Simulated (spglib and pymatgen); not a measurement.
Space group Imma (No. 74); a = 4.5802 Å, b = 7.4473 Å, c = 7.4260 Å, α = 90.00°, β = 90.00°, γ = 90.00°

```csv
atom,site,symmetry,x,y,z
Nd,4e,mm2,0.0000,0.2500,0.4594
Zn,8h,m..,0.0000,0.5580,0.1648
```

Task: Which reflections appear in the electron diffraction pattern down [210]?

Result: one of each Friedel pair, out to 0.88 1/Å (kinematic intensities, thin crystal, no double diffraction; above 0.5 % of the strongest):

```csv
hkl,g (1/Å),d (Å),I (%)
002,0.269,3.713,15
1 -2 1,0.371,2.693,100
1 -2 -1,0.371,2.693,100
2 -4 0,0.692,1.445,22
2 -4 2,0.743,1.346,10
2 -4 -2,0.743,1.346,10
1 -2 5,0.757,1.321,6.2
1 -2 -5,0.757,1.321,6.2
006,0.808,1.238,16
2 -4 4,0.877,1.140,2.1
2 -4 -4,0.877,1.140,2.1
```

Structure: Materials Project mp-30800, relaxed with DFT. Worked out with spglib and pymatgen to 0.01 Å.
